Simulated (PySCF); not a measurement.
FSi, charge +1, singlet, at a GFN2-xTB geometry (a state made from the parent by changing its charge). Base run: B3LYP/cc-pVTZ in PySCF.

Input for PySCF:
```python
from pyscf import gto, scf, dft

mol = gto.M(
    atom='''
Si   -0.000000   -0.000000   -0.605222
F     0.000000    0.000000    0.941456
''',
    basis='cc-pvtz',
    charge=1,
    spin=0,
    verbose=4,
)

mf = dft.RKS(mol)
mf.xc = 'b3lyp'
mf.kernel()
```

Each row names what was changed in the base input (with any setting that the change needs).

```csv
change,basis functions,E (Eh),HOMO (eV),HOMO-LUMO gap (eV)
base,64,-389.10691,-17.65,7.48
basis = cc-pVTZ-DK; relativity = none,64,-388.96910,-17.65,7.48
basis = ANO-RCC-VDZP; relativity = spin-free X2C,32,-389.79477,-17.82,7.49
basis = cc-pVTZ-DK; relativity = spin-free X2C; nucleus = Gaussian (with nucmod='G'),64,-389.80399,-17.67,7.51
basis = ANO-RCC-VDZP; relativity = none,32,-388.95517,-17.79,7.45
basis = ANO-RCC-VDZP; relativity = spin-free X2C; nucleus = Gaussian (with nucmod='G'),32,-389.79455,-17.82,7.49
basis = x2c-SVPall; relativity = none,32,-388.81936,-17.63,7.47
basis = x2c-SVPall; relativity = spin-free X2C,32,-389.56559,-17.66,7.50
basis = x2c-SVPall; relativity = spin-free X2C; nucleus = Gaussian (with nucmod='G'),32,-389.56540,-17.66,7.50
basis = cc-pVTZ-DK; relativity = spin-free X2C,64,-389.80420,-17.67,7.51
```

Absolute energies of different levels of theory aren't comparable as measures of quality.

Basis sets contracted for a relativistic Hamiltonian are a mismatch without it, so the rows without relativity aren't non-relativistic limits. No row has spin-orbit coupling; sets with core potentials leave out the core electrons.
